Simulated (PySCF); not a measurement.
Gas-phase reaction: 5 CHCl2F → 3 CCl3F + CH2F2 + H + CH2Cl

Computed with PySCF (xtb for GFN2) and rigid-rotor harmonic-oscillator thermochemistry at 1 bar. † marks an energy on the PBE0/def2-TZVP geometry and frequencies; other levels use their own. 6-31G* has spherical d functions here. Open shells (unrestricted): H (multiplicity 2), CH2Cl (multiplicity 2); the rest are closed-shell singlets. GFN2 has no spin-polarisation term. B3LYP is the form with VWN-RPA correlation. CH2Cl: computed as isolated molecules; such fragments, hydroxides, amides, oligomers or adducts are transient or little studied in the gas. Warning, point group unlike the PBE0 one: CH2Cl (B3LYP/6-31G*).

PBE/def2-SVP gives ΔH°(298 K) = 415 kJ.

**Question.** What do GFN2-xTB, B3LYP/6-31G*, LDA/def2-TZVP† give?

**Answer.** GFN2-xTB: 461 kJ; B3LYP/6-31G*: 451 kJ; LDA/def2-TZVP†: 461 kJ. For scale, ΔH°(298 K) is 415 kJ at this level, 437 kJ at ωB97M-V/def2-TZVP†, and runs from 364 to 461 kJ over the 20 levels computed († marks an energy on the PBE0/def2-TZVP geometry).
